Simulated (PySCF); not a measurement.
# Exercise with solution: chemical shift, span and skew from a shielding tensor

CH₆AlAsO, SMILES [OH][Al]([CH3])[AsH2]. Atoms are numbered in the order given.

```xyz
10

Al     0.8297     0.5975    -0.0521
As    -1.1329    -0.8171     0.1457
H     -0.2588    -2.0662     0.1100
H     -1.3225    -0.8122    -1.3697
C      0.9614     2.0993    -1.2951
H      1.1848     1.7325    -2.3119
H      1.7491     2.8199    -1.0228
H      0.0061     2.6457    -1.3609
O      2.0716     0.2018     1.0535
H      2.9009     0.6688     1.1676
```

Coordinates come from a PBE0-D3(BJ)/def2-SVP optimisation. The structure was generated by enumeration; whether it is a known compound was not checked. Other conformers were not sampled.

GIAO shieldings from PBE/pcSseg-1 (PySCF), non-relativistic, no solvent. The symmetric part of the tensor of C5 has the principal values 173.5, 180.3, 200.6 ppm. The same nucleus in TMS has σ = 182.0 ppm at this level (PySCF, at its B3LYP-D3(BJ)/def2-TZVP geometry).

Problem. Work out the isotropic shielding, the ¹³C shift against TMS, the span and the skew.

Solution. 
σ(iso) = (σ11 + σ22 + σ33)/3 = 184.8 ppm. δ = σ(ref) − σ(iso) = 182.0 − (184.8) = -2.8 ppm.
Span Ω = σ33 − σ11 = 27.1 ppm. Skew κ = 3(σ(iso) − σ22)/Ω = 0.50. Tumbling in solution averages the tensor to δ; in a static solid the shielding alone would spread this spin-1/2 line over Ω.
